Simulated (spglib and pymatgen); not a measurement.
EuNi₉Ge₄ in I4/mcm

Space group I4/mcm (No. 140); a = 7.9888 Å, b = 7.9888 Å, c = 11.8803 Å, α = 90.00°, β = 90.00°, γ = 90.00°

| atom | site | symmetry | x | y | z |
|---|---|---|---|---|---|
| Eu | 4a | 422 | 0.0000 | 0.0000 | 0.2500 |
| Ni | 16k | m.. | 0.2036 | 0.0671 | 0.0000 |
| Ni | 16l | ..m | 0.3758 | 0.1242 | 0.1815 |
| Ni | 4d | m.mm | 0.0000 | 0.5000 | 0.0000 |
| Ge | 16l | ..m | 0.1739 | 0.3261 | 0.1226 |

### Question
How many optical modes are there at Γ, of which symmetry, and which show in IR and Raman spectra?

### Answer
Point group 4/mmm, 28 atoms in the primitive cell, 84 modes. Γ = 6A1g + 5A2g + 4B1g + 6B2g + 9Eg + 3A1u + 7A2u + 6B1u + 3B2u + 13Eu. Acoustic: A2u + Eu. IR active: 6A2u + 12Eu. Raman active: 6A1g + 4B1g + 6B2g + 9Eg. Silent: 5A2g + 3A1u + 6B1u + 3B2u. (Labels as in phonopy's character tables, standard setting.)

Structure: Materials Project mp-1193573, relaxed with DFT. By spglib and pymatgen, symprec 0.01 Å.
